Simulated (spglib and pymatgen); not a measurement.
**Sr$_{2}$ScTaO$_{6}$: a form to analyse**

Given:

```
Sr2ScTaO6
1.0
    5.73484     0.00000     0.00000
    0.00000     5.76193     0.00000
   -5.73223     0.00000     8.12641
Sr Sc Ta O
4 2 2 12
Direct
  0.74688   0.52433   0.75131
  0.25312   0.47567   0.24869
  0.25312   0.02433   0.74869
  0.74688   0.97567   0.25131
  0.00000   0.00000   0.00000
  0.00000   0.50000   0.50000
  0.50000   0.00000   0.50000
  0.50000   0.50000   0.00000
  0.80194   0.98840   0.74316
  0.19806   0.01160   0.25684
  0.19806   0.48840   0.75684
  0.80194   0.51160   0.24316
  0.74324   0.28698   0.96990
  0.25676   0.71302   0.03010
  0.25676   0.78698   0.53010
  0.74324   0.21302   0.46990
  0.68143   0.77317   0.96850
  0.31857   0.22683   0.03150
  0.31857   0.27317   0.53150
  0.68143   0.72683   0.46850
```

### Question
Determine the space group and list the independent atoms.

### Answer
Monoclinic, point group 2/m, Pearson symbol mP20; the primitive cell holds 20 atoms. Sites, in one of the equivalent choices of origin:

Space group P2₁/c (No. 14); a = 5.735 Å, b = 5.762 Å, c = 9.945 Å, α = 90.00°, β = 125.20°, γ = 90.00°

| atom | site | symmetry | x | y | z |
|---|---|---|---|---|---|
| Sr | 4e | 1 | 0.2531 | 0.4757 | 0.2487 |
| Sc | 2a | -1 | 0.0000 | 0.0000 | 0.0000 |
| Ta | 2d | -1 | 0.5000 | 0.0000 | 0.5000 |
| O | 4e | 1 | 0.1981 | 0.0116 | 0.2568 |
| O | 4e | 1 | 0.2568 | 0.7130 | 0.0301 |
| O | 4e | 1 | 0.3186 | 0.2268 | 0.0315 |

Structure: Materials Project mp-1208776, relaxed with DFT. Worked out with spglib and pymatgen to 0.01 Å.
